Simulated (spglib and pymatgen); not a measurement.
Space group Pbcm (No. 57); a = 8.577 Å, b = 6.203 Å, c = 12.359 Å, α = β = γ = 90.00°

| atom | site | symmetry | x | y | z |
|---|---|---|---|---|---|
| Cs | 4c | 2.. | 0.1259 | 0.7500 | 0.0000 |
| Cs | 4d | ..m | 0.6234 | 0.3164 | 0.2500 |
| Re | 4c | 2.. | 0.3748 | 0.2500 | 0.0000 |
| Re | 4d | ..m | 0.1243 | 0.2898 | 0.2500 |
| N | 4d | ..m | 0.0157 | 0.5550 | 0.2500 |
| N | 8e | 1 | 0.2483 | 0.2669 | 0.1248 |
| N | 4b | -1 | 0.5000 | 0.5000 | 0.5000 |

Q: Decompose the zone-centre vibrations into irreducible representations and say which are IR or Raman active.

A: Point group mmm, 32 atoms in the primitive cell, 96 modes. Γ = 11Ag + 13B1g + 10B2g + 8B3g + 11Au + 13B1u + 16B2u + 14B3u. Acoustic: B1u + B2u + B3u. IR active: 12B1u + 15B2u + 13B3u. Raman active: 11Ag + 13B1g + 10B2g + 8B3g. Silent: 11Au. (Labels as in phonopy's character tables, standard setting.)

Q: Which tensor components does the point group allow?

A: 
| Quantity | Value |
|---|---|
| Point group | mmm |
| Centre of inversion | yes |
| Chiral (Sohncke) group | no |
| Spontaneous polarisation | forbidden |
| Dielectric tensor | 3 independent; non-zero ε11, ε22, ε33 |
| Piezoelectric tensor | all zero |
| Elastic tensor | 9 independent; non-zero C11, C12, C13, C22, C23, C33, C44, C55, C66 |

(Cartesian frame: a along x, b in the xy plane; Voigt indices.)

Coordinates from mp-1097067 of the Materials Project (computed, not measured). Analysis: spglib and pymatgen, 0.01 Å.
